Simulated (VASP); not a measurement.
# Gap, carriers and strain in NiO2 (R-3m), part 8 of 8

Wanted: where the band edges of NiO2 lie, how heavy the carriers are and how strain moves the gap. The start is a computed cell from the Materials Project.

VASP 6.6.1, plane waves and PAW; the level of theory is named at each step.

Still holding for the runs below: This run has no spin polarisation, although Ni can carry a moment.

So far. Step 18 (Bands of the strained cell): The run ends at a pressure of -2.34 GPa, with forces up to 0.0022 eV/Å. Step 20 (Bands of the strained cell): The path shows an indirect gap of 1.11 eV (valence top between I1 and Z, conduction bottom between Γ and Y). The least direct gap is 1.43 eV.

### Step 22. Bands of the strained cell

Level of this step: LDA, no spin polarisation; plane waves and PAW (Ni, O) (VASP).

INCAR reads:

```
SYSTEM = NiO2
PREC = Accurate
ENCUT = 520
EDIFF = 1E-06
NELM = 100
ISMEAR = 0
SIGMA = 0.02
LREAL = .FALSE.
ALGO = Normal
GGA = CA
NBANDS = 24
LASPH = .TRUE.
LORBIT = 11
LWAVE = .FALSE.
LCHARG = .FALSE.
KPAR = 4
ISIF = 2
```

POSCAR reads:

```
NiO2
1.0
    1.4021288560      0.8095194720      6.9394235250
   -1.4021288560      0.8095194720      6.9394235250
    0.0000000000     -1.6190389440      6.9394235250
Ni O
1 2
Direct
    0.0000000000      0.0000000000      0.0000000000
    0.6233325222      0.6233325222      0.6233325222
    0.3766674778      0.3766674778      0.3766674778
```

KPOINTS reads:

```
Automatic mesh
0
Gamma
12 12 12
0 0 0
```

KPOINTS_OPT reads:

```
Line mode
16
Line-mode
Reciprocal
  0.00000000   0.00000000   0.00000000 GAMMA
  0.50000000   0.00000000   0.00000000 L

  0.50000000   0.00000000   0.00000000 L
  0.50000000   0.17573895  -0.17573895 B1

  0.82426105   0.50000000   0.17573895 B
  0.50000000   0.50000000   0.50000000 Z

  0.50000000   0.50000000   0.50000000 Z
  0.00000000   0.00000000   0.00000000 GAMMA

  0.00000000   0.00000000   0.00000000 GAMMA
  0.33786947   0.00000000  -0.33786947 X

  0.66213053   0.33786947   0.00000000 Q
  0.50000000   0.50000000   0.00000000 F

  0.50000000   0.50000000   0.00000000 F
  0.66213053   0.66213053   0.17573895 P1

  0.66213053   0.66213053   0.17573895 P1
  0.50000000   0.50000000   0.50000000 Z

  0.50000000   0.00000000   0.00000000 L
  0.82426105   0.33786947   0.33786947 P
```

The projector-augmented-wave data sets are Ni and O (LDA family, release 64).

Launch:

```
> mpirun -np 4 vasp_std
```

Log:

```text
[... set-up lines as in an earlier step ...]
 entering main loop
       N       E                     dE             d eps       ncg     rms          rms(c)
DAV:   1     0.164363986746E+03    0.16436E+03   -0.10342E+04  9120   0.975E+02
DAV:   2    -0.123971068186E+02   -0.17676E+03   -0.15973E+03 10032   0.260E+02
DAV:   3    -0.276958639911E+02   -0.15299E+02   -0.15128E+02 11352   0.823E+01
DAV:   4    -0.279128912876E+02   -0.21703E+00   -0.21696E+00  9816   0.103E+01
[...]
DAV:  14    -0.200724007839E+02    0.66883E-04   -0.13011E-04 11120   0.281E-01    0.574E-03
DAV:  15    -0.200724015594E+02   -0.77548E-06   -0.14508E-05 10360   0.267E-02    0.236E-03
DAV:  16    -0.200724021532E+02   -0.59381E-06   -0.61371E-07  9328   0.172E-02
   1 F= -.20072402E+02 E0= -.20072402E+02  d E =-.641200E-29
 Start KPOINTS_OPT (optional k-point list driver)
k-point batch [1-144\144]
       N       E                     dE             ncg
DAV:   1     0.586478440777E+04   -0.91638E+05     6936
DAV:   2    -0.185833562280E+05   -0.24448E+05     7672
DAV:   3    -0.207363511322E+05   -0.21530E+04     8632
DAV:   4    -0.207703430681E+05   -0.33992E+02     7504
DAV:   5    -0.207711543028E+05   -0.81123E+00     8856
DAV:   6    -0.207712023959E+05   -0.48093E-01     9896
DAV:   7    -0.207712025257E+05   -0.12984E-03     8856
DAV:   8    -0.207712025265E+05   -0.80100E-06     5392
```

It took 3.2 min on 4 MPI ranks of AMD EPYC 9R45, shared host; peak memory 1.9 GiB.

OUTCAR, selected parts (step 22):

```text
  Total       -1.2108262     -1.2108262     -0.0173648      0.0000000     -0.0000000      0.0000000
  in kB      -41.0489929    -41.0489929     -0.5886947      0.0000000     -0.0000000      0.0000000
  external PRESSURE =     -27.5622269 kB  Pullay stress =       0.0000000 kB

 POSITION                                       TOTAL-FORCE (eV/Angst)
 -----------------------------------------------------------------------------------
      0.00000      0.00000      0.00000         0.000000      0.000000     -0.000000
      0.00000      0.00000     12.97671         0.000000     -0.000000     -0.000596
      0.00000      0.00000      7.84157         0.000000      0.000000      0.000596
 -----------------------------------------------------------------------------------
    total drift:                                0.000000      0.000000      0.000000

  FREE ENERGIE OF THE ION-ELECTRON SYSTEM (eV)
  ---------------------------------------------------
  free  energy   TOTEN  =       -20.0724021532 eV

  energy  without entropy=      -20.0724021532  energy(sigma->0) =      -20.07240215

[... 2 parts as in an earlier step ...]

[... 1 further part left out ...]
[key lines of the parts left out:]
E-fermi :  -1.0472
```

The run ends at a pressure of -2.76 GPa, with forces up to 6.0e-4 eV/Å.

### Step 23. Strained cell, atoms relaxed

INCAR: that of step 22 with these lines changed.

```diff
@@ -10,3 +10,3 @@
 GGA = CA
-NBANDS = 24
+NBANDS = 17
 LASPH = .TRUE.
@@ -16,2 +16,5 @@
 KPAR = 4
+IBRION = 2
+NSW = 30
 ISIF = 2
+EDIFFG = -0.003
```

POSCAR reads:

```
NiO2
1.0
    1.4021288560      0.8095194720      7.0091664750
   -1.4021288560      0.8095194720      7.0091664750
    0.0000000000     -1.6190389440      7.0091664750
Ni O
1 2
Direct
    0.0000000000      0.0000000000      0.0000000000
    0.6235508795      0.6235508795      0.6235508795
    0.3764491205      0.3764491205      0.3764491205
```

KPOINTS is that of step 22.

Launch:

```
> mpirun -np 4 vasp_std
```

Log:

```text
[... set-up lines as in an earlier step ...]
 entering main loop
       N       E                     dE             d eps       ncg     rms          rms(c)
DAV:   1     0.172052525184E+03    0.17205E+03   -0.11119E+04  6434   0.137E+03
DAV:   2    -0.102747222560E+02   -0.18233E+03   -0.17002E+03  7394   0.315E+02
DAV:   3    -0.276305292377E+02   -0.17356E+02   -0.17190E+02  7489   0.114E+02
DAV:   4    -0.279111537934E+02   -0.28062E+00   -0.28034E+00  8087   0.157E+01
[...]
DAV:  12    -0.200719454216E+02    0.41374E-03   -0.39165E-03 10158   0.112E+00    0.560E-02
DAV:  13    -0.200720148007E+02   -0.69379E-04   -0.45567E-04  8234   0.510E-01    0.691E-02
DAV:  14    -0.200719605170E+02    0.54284E-04   -0.15192E-04  8591   0.344E-01    0.685E-03
 hard stop encountered!  aborting job ...
 -----------------------------------------------------------------------------
|                                                                             |
|           W    W    AA    RRRRR   N    N  II  N    N   GGGG   !!!           |
|           W    W   A  A   R    R  NN   N  II  NN   N  G    G  !!!           |
|           W    W  A    A  R    R  N N  N  II  N N  N  G       !!!           |
|           W WW W  AAAAAA  RRRRR   N  N N  II  N  N N  G  GGG   !            |
|           WW  WW  A    A  R   R   N   NN  II  N   NN  G    G                |
|           W    W  A    A  R    R  N    N  II  N    N   GGGG   !!!           |
|                                                                             |
|     The electronic self-consistency was not achieved in the given           |
|     number of steps (NELM). The forces and other quantities evaluated       |
|     might not be reliable so examine the results carefully. If you find     |
|     spurious results, we suggest increasing NELM, if you were close to      |
|     convergence or switching to a different ALGO or adjusting the           |
|     density mixing parameters otherwise.                                    |
|                                                                             |
 -----------------------------------------------------------------------------

 soft stop encountered!  aborting job ...
   1 F= -.20071961E+02 E0= -.20071961E+02  d E =-.499169E-33
 deleting file STOPCAR
```

The job ended after 92 s (4 MPI ranks; peak memory 1.6 GiB).

The run was stopped at its time limit, by a STOPCAR file.

More ranks or a longer limit might have been enough; this was not tried.

### Step 24. Deformation of the gap

This step: gap under strain, LDA; plane waves and PAW (VASP 6.6.1).

The slopes are differences of the gaps above.

This step runs nothing: it gathers the runs above.

Where slopes are missing, an edge lies between the mesh points, and the path need not meet all the copies that this strain parts, so a lower one can be missed; linear strain along the axis, or along all three, without spin-orbit coupling; gaps are the least on mesh and path; a direction without two finished runs is left out; the two slopes differ by curvature, or where strain splits an edge or moves it to another point. Gap under strain:

```csv
strain,gap at -0.5 % (eV),gap unstrained (eV),gap at +0.5 % (eV),slope under compression (eV per unit strain),slope under tension (eV per unit strain)
hydrostatic,1.171,1.142,1.112,-5.84,-5.9
along x,1.142,1.142,1.114,-,-
along y,1.146,1.142,1.111,-,-
```

### Step 25. What came out

```json
{
 "gap, LDA": "1.14 eV",
 "gap with spin-orbit coupling": "1.14 eV",
 "electron masses, over the table's valid entries, with spin-orbit coupling": "0.61 to 2.1 electron masses",
 "hole masses, over the table's valid entries, with spin-orbit coupling": "3.0 to 20 electron masses"
}
```

**Reading.** In this R-3m structure the LDA gap is 1.14 eV and indirect; the smallest direct gap is 1.44 eV. Spin-orbit coupling changes the gap by +0 meV on the same mesh. The masses of the two step lengths differ by up to 5 %, so the edges with valid masses are near parabolic there; other directions were not tested. An edge lies off the Cartesian axes of reciprocal space, where x, y and z need not be principal axes, so masses along them can mix longitudinal and transverse values. Stretching all axes by 0.5 % moves the gap by -29 meV. Where a small direct gap sets a mass, a semilocal functional that makes the gap too small makes the mass too light; phonons, excitons and temperature are left out.

[Lines on the potential files, build, host, timing and source positions are cut from VASP's logs without a mark.]

[Logs are printed without paths, hosts, clocks, repeated set-up lines and the standing remarks that a program may print on its own settings, such as how far it seeks lower states.]

[Hosts, paths, dates, database ids (printed as entryN), source tags and the programs' standing remarks are cut or masked in the printed files.]

[In band tables of VASP the shares of atoms and orbitals are scaled to a sum of 1 inside the atoms' spheres.]

[Gaps and slopes under strain along one axis are those of the sampled path and mesh points; where strain splits equal valleys, another of them can be the edge.]
